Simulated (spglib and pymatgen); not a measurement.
```cif
data_C4Eu4N8
_chemical_formula_sum 'Eu4 C4 N8'
_space_group_name_H-M_alt 'Pnma'
_space_group_IT_number 62
_space_group_name_Hall '-P 2ac 2n'
_cell_length_a 12.22525
_cell_length_b 3.89542
_cell_length_c 5.41571
_cell_angle_alpha 90.000
_cell_angle_beta 90.000
_cell_angle_gamma 90.000
loop_
_atom_site_label
_atom_site_type_symbol
_atom_site_symmetry_multiplicity
_atom_site_Wyckoff_symbol
_atom_site_fract_x
_atom_site_fract_y
_atom_site_fract_z
_atom_site_occupancy
Eu1 Eu 4 c 0.36809 0.25000 0.38527 1
C1 C 4 c 0.12200 0.25000 0.38414 1
N1 N 4 c 0.07644 0.25000 0.18108 1
N2 N 4 c 0.17084 0.25000 0.58414 1
```

### Question
Decompose the zone-centre vibrations into irreducible representations and say which are IR or Raman active.

### Answer
Point group mmm, 16 atoms in the primitive cell, 48 modes. Γ = 8Ag + 4B1g + 8B2g + 4B3g + 4Au + 8B1u + 4B2u + 8B3u. Acoustic: B1u + B2u + B3u. IR active: 7B1u + 3B2u + 7B3u. Raman active: 8Ag + 4B1g + 8B2g + 4B3g. Silent: 4Au. (Labels as in phonopy's character tables, standard setting.)

Coordinates from mp-1212716 of the Materials Project (computed, not measured). Analysis: spglib and pymatgen, 0.01 Å.
